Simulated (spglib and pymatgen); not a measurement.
Space group Cmc2₁ (No. 36); a = 8.898 Å, b = 11.535 Å, c = 5.739 Å, α = 90.00°, β = 90.00°, γ = 90.00°

| atom | site | symmetry | x | y | z |
|---|---|---|---|---|---|
| V | 4a | m.. | 0.0000 | 0.1644 | 0.0189 |
| Cd | 8b | 1 | 0.2938 | 0.3862 | 0.0173 |
| Bi | 4a | m.. | 0.0000 | 0.5949 | 0.0231 |
| O | 8b | 1 | 0.3414 | 0.2797 | 0.3757 |
| O | 8b | 1 | 0.1545 | 0.4979 | 0.2717 |
| O | 4a | m.. | 0.0000 | 0.2064 | 0.3158 |
| O | 4a | m.. | 0.0000 | 0.0152 | 0.0228 |

### Question
How many optical modes are there at Γ, of which symmetry, and which show in IR and Raman spectra?

### Answer
Point group mm2, 20 atoms in the primitive cell, 60 modes. Γ = 17A1 + 13A2 + 13B1 + 17B2. Acoustic: A1 + B1 + B2. IR active: 16A1 + 12B1 + 16B2. Raman active: 16A1 + 13A2 + 12B1 + 16B2. Silent: none. (Labels as in phonopy's character tables, standard setting.)…

Structure: Materials Project mp-1207861, relaxed with DFT. (spglib and pymatgen; tolerance 0.01 Å.)
